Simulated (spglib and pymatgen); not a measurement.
Space group Pna2₁ (No. 33); a = 10.335 Å, b = 8.325 Å, c = 3.874 Å, α = β = γ = 90.00°

```csv
atom,site,symmetry,x,y,z
Ag,4a,1,0.0775,0.9113,0.2460
B,4a,1,0.1631,0.2539,0.0893
B,4a,1,0.1870,0.5401,0.2799
B,4a,1,0.4712,0.1017,0.3214
O,4a,1,0.0341,0.2550,0.1829
O,4a,1,0.2046,0.1102,0.9596
O,4a,1,0.2353,0.3887,0.1282
O,4a,1,0.1336,0.6471,0.0305
O,4a,1,0.0728,0.4923,0.5229
```

**Question.** Which lines does a powder of this crystal give with Co Kα radiation (λ = 1.79026 Å)?

**Answer.** Simulated powder pattern, Co Kα, λ = 1.79026 Å (kinematic, ideal powder, no thermal factors, no anomalous dispersion; the 30 strongest lines at most, above 1 %, up to 2θ = 90°):

```json
[
 {"2θ (°)": "15.87", "I/Imax (%)": "100", "hkl": "(110)"},
 {"2θ (°)": "19.95", "I/Imax (%)": "35", "hkl": "(200)"},
 {"2θ (°)": "23.53", "I/Imax (%)": "30", "hkl": "(210)"},
 {"2θ (°)": "24.84", "I/Imax (%)": "20", "hkl": "(020)"},
 {"2θ (°)": "26.81", "I/Imax (%)": "11", "hkl": "(120)"},
 {"2θ (°)": "29.53", "I/Imax (%)": "13", "hkl": "(011)"},
 {"2θ (°)": "33.57", "I/Imax (%)": "86", "hkl": "(201)"},
 {"2θ (°)": "38.21", "I/Imax (%)": "92", "hkl": "(121)"},
 {"2θ (°)": "39.42", "I/Imax (%)": "33", "hkl": "(320)"},
 {"2θ (°)": "42.21", "I/Imax (%)": "12", "hkl": "(221)"},
 {"2θ (°)": "42.54", "I/Imax (%)": "13", "hkl": "(410)"},
 {"2θ (°)": "42.69", "I/Imax (%)": "91", "hkl": "(311)"},
 {"2θ (°)": "42.95", "I/Imax (%)": "40", "hkl": "(230)"},
 {"2θ (°)": "46.76", "I/Imax (%)": "42", "hkl": "(031)"},
 {"2θ (°)": "49.22", "I/Imax (%)": "24", "hkl": "(401)"},
 {"2θ (°)": "50.95", "I/Imax (%)": "15", "hkl": "(411)+(040)"},
 {"2θ (°)": "51.31", "I/Imax (%)": "25", "hkl": "(231)"},
 {"2θ (°)": "56.51", "I/Imax (%)": "23", "hkl": "(430)"},
 {"2θ (°)": "57.68", "I/Imax (%)": "26", "hkl": "(112)"},
 {"2θ (°)": "57.83", "I/Imax (%)": "11", "hkl": "(520)"},
 {"2θ (°)": "59.45", "I/Imax (%)": "17", "hkl": "(141)"},
 {"2θ (°)": "60.33", "I/Imax (%)": "22", "hkl": "(340)+(511)"},
 {"2θ (°)": "62.27", "I/Imax (%)": "11", "hkl": "(122)"},
 {"2θ (°)": "65.99", "I/Imax (%)": "10", "hkl": "(150)"},
 {"2θ (°)": "69.80", "I/Imax (%)": "16", "hkl": "(322)"},
 {"2θ (°)": "72.26", "I/Imax (%)": "15", "hkl": "(232)"},
 {"2θ (°)": "79.62", "I/Imax (%)": "16", "hkl": "(351)"},
 {"2θ (°)": "79.95", "I/Imax (%)": "11", "hkl": "(512)"},
 {"2θ (°)": "82.84", "I/Imax (%)": "11", "hkl": "(432)"},
 {"2θ (°)": "86.24", "I/Imax (%)": "10", "hkl": "(721)"}
]
```

Structure: Materials Project mp-1194753, relaxed with DFT. Worked out with spglib and pymatgen to 0.01 Å.
